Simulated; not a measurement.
Subject: the formation energy of the neutral Ca_Ga in GaN (wurtzite, P6₃mc). Reaction: 36 GaN (wurtzite) + Ca (fcc) → cell A + Ga (Cmce).

Cell A: a supercell of 72 sites of GaN (wurtzite, P6₃mc) with Ca on a Ga site (4 N at 2.23–2.25 Å); partly filled levels (a metallic host or states in the gap) with PBE; an odd number of electrons; spin state with PBE: parallel moments, net moment 1.0 μB a cell, k-point mesh 3×3×2.
```
CELL_PARAMETERS angstrom
      9.65512     0.00000     0.00000
     -4.82756     8.36158     0.00000
      0.00000     0.00000    10.48631
ATOMIC_POSITIONS crystal
  Ga 0.22210 0.11088 0.24955
  Ga 0.10782 0.21947 0.50058
  N  0.22237 0.11140 0.43829
  N  0.10989 0.21943 0.18628
  Ga 0.22217 0.11100 0.74938
  Ga 0.11021 0.22067 0.99926
  N  0.22196 0.11059 0.93726
  N  0.11129 0.22260 0.68863
  Ga 0.21608 0.44138 0.24601
  Ga 0.10782 0.55502 0.50058
  N  0.19024 0.42845 0.42875
  N  0.10989 0.55712 0.18628
  Ga 0.22298 0.44483 0.75399
  Ga 0.11021 0.55621 0.99926
  N  0.22030 0.44348 0.94247
  N  0.11129 0.55535 0.68863
  Ga 0.22210 0.77790 0.24955
  Ga 0.11111 0.88889 0.49975
  N  0.22237 0.77763 0.43829
  N  0.11111 0.88889 0.18822
  Ga 0.22217 0.77783 0.74938
  Ga 0.11111 0.88889 0.99958
  N  0.22196 0.77804 0.93726
  N  0.11111 0.88889 0.68751
  Ga 0.55534 0.11100 0.24974
  Ga 0.44498 0.21947 0.50058
  N  0.55594 0.11130 0.43758
  N  0.44288 0.21943 0.18628
  Ga 0.55587 0.11127 0.74953
  Ga 0.44379 0.22067 0.99926
  N  0.55609 0.11138 0.93736
  N  0.44465 0.22260 0.68863
  Ga 0.55862 0.44138 0.24601
  Ca 0.44444 0.55556 0.49217
  N  0.57155 0.42845 0.42875
  N  0.44444 0.55556 0.19277
  Ga 0.55517 0.44483 0.75399
  Ga 0.44444 0.55556 0.00038
  N  0.55652 0.44348 0.94247
  N  0.44444 0.55556 0.70648
  Ga 0.55862 0.78392 0.24601
  Ga 0.44498 0.89218 0.50058
  N  0.57155 0.80976 0.42875
  N  0.44288 0.89011 0.18628
  Ga 0.55517 0.77702 0.75399
  Ga 0.44379 0.88979 0.99926
  N  0.55652 0.77970 0.94247
  N  0.44465 0.88871 0.68863
  Ga 0.88900 0.11100 0.24974
  Ga 0.77778 0.22222 0.49897
  N  0.88870 0.11130 0.43758
  N  0.77778 0.22222 0.18825
  Ga 0.88873 0.11127 0.74953
  Ga 0.77778 0.22222 0.99970
  N  0.88862 0.11138 0.93736
  N  0.77778 0.22222 0.68717
  Ga 0.88900 0.44466 0.24974
  Ga 0.78053 0.55502 0.50058
  N  0.88870 0.44406 0.43758
  N  0.78057 0.55712 0.18628
  Ga 0.88873 0.44413 0.74953
  Ga 0.77933 0.55621 0.99926
  N  0.88862 0.44391 0.93736
  N  0.77740 0.55535 0.68863
  Ga 0.88912 0.77790 0.24955
  Ga 0.78053 0.89218 0.50058
  N  0.88860 0.77763 0.43829
  N  0.78057 0.89011 0.18628
  Ga 0.88900 0.77783 0.74938
  Ga 0.77933 0.88979 0.99926
  N  0.88941 0.77804 0.93726
  N  0.77740 0.88871 0.68863
```

Reference: Ga (Cmce), 4 atoms in the cell, k-point mesh 16×16×14 on the run's own vectors. Conventional cell: a = 4.591 Å, b = 7.735 Å, c = 4.577 Å, α = β = γ = 90.00°.

Reference: GaN (wurtzite, P6₃mc), 72 atoms in the cell, the relaxed perfect crystal repeated, atoms not moved again, k-point mesh 3×3×2 on the run's own vectors.

Reference: Ca (fcc, Fm-3m), 1 atom in the cell, k-point mesh 18×18×18 on the run's own vectors. Conventional cell: a = b = c = 5.526 Å, α = β = γ = 90.00°.

Plane-wave PAW calculations with the program, its default PAW set, cutoff 420 eV, 500 eV for r2SCAN. The structures are at rest with PBE, within the held lattices; other levels are single points on them. HSE06 runs on coarser k-point meshes, mended by the PBE difference between the two meshes. Some cells are metallic or hold partly filled levels, where a hybrid on a coarse mesh is less sure. Neutral cells; Fermi-Dirac smearing of at most 0.10 eV in the solids, energies taken to zero width. The lattices are those relaxed with PBE, so at other levels the solids can be strained, which adds to the spread. Larger cells are relaxed from a start prepared with the learned potential CHGNet, on a coarser mesh till forces fall under 0.03 eV/Å, which some starts already meet. A dispersion term (D3(BJ), or D4 for r2SCAN) was computed beside these levels and is taken off wherever the name lacks it. The PAW files were made for PBE and serve at the other functionals too. Space groups of crystals are read within 0.01 Å. Static lattices, no vibrational contributions. The structures are the rest points that the relaxations reached, not proven lowest. Spin states are those reached from the starting moments, not proven ground states. Values are for these cell sizes. Mesh and cell size may move defect energies by 0.1 eV or more. The value holds for the reservoirs listed; other chemical potentials shift it.

### Question
What value does r2SCAN give?

### Answer
1.71 eV, for 36 GaN (wurtzite) + Ca (fcc) → cell A + Ga (Cmce).

### Question
How does the value move with the functional?

### Answer
| Functional | value (eV) | less r2SCAN |
|---|---|---|
| HSE06 | 2.36 | 0.65 |

The levels shown span 0.65 eV, from r2SCAN (1.71) to HSE06 (2.36).
